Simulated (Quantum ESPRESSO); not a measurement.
Rb2LiSbCl6 (Fm-3m) under strain

```
CELL_PARAMETERS angstrom
      0.00000     5.18023     5.18023
      5.18023     0.00000     5.18023
      5.18023     5.18023     0.00000
ATOMIC_POSITIONS crystal
  Rb 0.75000 0.75000 0.75000
  Rb 0.25000 0.25000 0.25000
  Li 0.50000 0.50000 0.50000
  Sb 0.00000 0.00000 0.00000
  Cl 0.74553 0.25447 0.25447
  Cl 0.25447 0.74553 0.74553
  Cl 0.25447 0.74553 0.25447
  Cl 0.74553 0.25447 0.74553
  Cl 0.25447 0.25447 0.74553
  Cl 0.74553 0.74553 0.25447
```
The cell comes from the Materials Project (a computed structure). It is Rb2LiSbCl6 in Fm-3m; whether this form has been observed was not checked. Stability against distortions was not tested.

Isotropic strain: all lattice vectors are scaled together, so the volume changes by about three times as much; fractional positions kept.

Method: field gradients by a PBE PAW density (pw.x of a modified build of Quantum ESPRESSO, JTH datasets) with the all-electron reconstruction of Petrilli and co-workers, 25 Ha, k-mesh 4×4×4 through Γ. Values are those of the named site's first atom. Cores are frozen. Against all-electron runs on small test molecules, this scheme's |Vzz| missed by +6 % on Li, −3 to −9 % on Cl. Rb, Sb had no test against all-electron runs. Spin–orbit coupling is left out, a limit on Sb. The structure is static (0 K, no zero-point motion).

```csv
lattice scale factor,Vzz Cl (a.u.)
0.98,1.048
1,1.115
1.02,1.181
```
